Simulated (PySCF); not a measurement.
Gas-phase reaction: ZrCl2(OH)2 + ZrO2 + 4 Cl → 2 ZrCl3OH + O2

Computed with PySCF and rigid-rotor harmonic-oscillator thermochemistry at 1 bar. S°(298 K) at PBE0/def2-TZVP differs from the NASA 1993 table for ZrO2 (-6 J/mol/K); whether the harmonic model or the table's entry is off was not settled. † marks an energy on the PBE0/def2-TZVP geometry and frequencies; other levels use their own. Open shells (unrestricted): Cl (multiplicity 2, electronic degeneracy 6), O2 (multiplicity 3); the rest are closed-shell singlets. Spin-orbit splitting is ignored; it lowers the true energy and changes the entropy of Cl. B3LYP is the form with VWN-RPA correlation. Zr: scalar-relativistic def2 core potential, no spin-orbit coupling. ZrCl2(OH)2, ZrCl3OH: computed as isolated molecules; such fragments, hydroxides, amides, oligomers or adducts are transient or little studied in the gas. The harmonic model lacks anharmonicity and excited electronic states, which grow with temperature; levels with a mode under 35 cm⁻¹ are left out. Soft modes under 120 cm⁻¹ make the harmonic entropy rough for ZrCl2(OH)2, ZrCl3OH.

ΔH° and ΔS° at 298 K: B3LYP/def2-TZVP† -1070 kJ, -361 J/K; M06-2X/def2-TZVP† -1137 kJ, -361 J/K; PBE/def2-SVP -1166 kJ, -358 J/K.

Task: With the heat capacities included, give log10 K (1 bar) at 500, 600, 1000, 1600, 2500 K from B3LYP/def2-TZVP†, M06-2X/def2-TZVP†, PBE/def2-SVP.

Result: 
```csv
T (K),B3LYP/def2-TZVP†,M06-2X/def2-TZVP†,PBE/def2-SVP
500,93.0,99.9,103.2
600,74.4,80.1,82.9
1000,37.1,40.6,42.3
1600,16.2,18.3,19.4
2500,3.6,5.0,5.8
```
